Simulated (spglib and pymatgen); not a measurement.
Simulated powder pattern, Cu Kα1, λ = 1.54056 Å (kinematic, ideal powder, no thermal factors, no anomalous dispersion; the 14 strongest lines at most, above 1 %, up to 2θ = 90°):

```json
[
 {"2θ (°)": "12.51", "I/Imax (%)": "44"},
 {"2θ (°)": "25.17", "I/Imax (%)": "100"},
 {"2θ (°)": "29.15", "I/Imax (%)": "41"},
 {"2θ (°)": "31.83", "I/Imax (%)": "14"},
 {"2θ (°)": "38.16", "I/Imax (%)": "82"},
 {"2θ (°)": "41.69", "I/Imax (%)": "44"},
 {"2θ (°)": "44.35", "I/Imax (%)": "13"},
 {"2θ (°)": "49.32", "I/Imax (%)": "16"},
 {"2θ (°)": "53.39", "I/Imax (%)": "24"},
 {"2θ (°)": "57.79", "I/Imax (%)": "26"},
 {"2θ (°)": "64.52", "I/Imax (%)": "12"},
 {"2θ (°)": "66.02", "I/Imax (%)": "10.0"},
 {"2θ (°)": "70.41", "I/Imax (%)": "18"},
 {"2θ (°)": "81.19", "I/Imax (%)": "20"}
]
```

### Question
Which structure gives this pattern?
(A) Cu3B5Pt9, P-62m (No. 189), a = b = 9.0462 Å, c = 2.9604 Å, α = β = 90.00°, γ = 120.00°
(B) Mg8BRh4, Fd-3m, origin choice 1 (No. 227), a = b = c = 12.1398 Å, α = β = γ = 90.00°
(C) Mg8BPt4, Fd-3m, origin choice 1 (No. 227), a = b = c = 12.2452 Å, α = β = γ = 90.00°
(D) Mg3(Ni10B3)2, Fm-3m (No. 225), a = b = c = 10.5565 Å, α = β = γ = 90.00°

### Answer
C, Mg8BPt4, Fd-3m, origin choice 1 (No. 227), a = b = c = 12.2452 Å, α = β = γ = 90.00°

Other candidates: Mg8BRh4, DFT-relaxed, Materials Project mp-568621; Cu3B5Pt9, DFT-relaxed, Materials Project mp-1105186; Mg3(Ni10B3)2, DFT-relaxed, Materials Project mp-10117.

Structure: Materials Project mp-568681, relaxed with DFT. (spglib and pymatgen; tolerance 0.01 Å.)
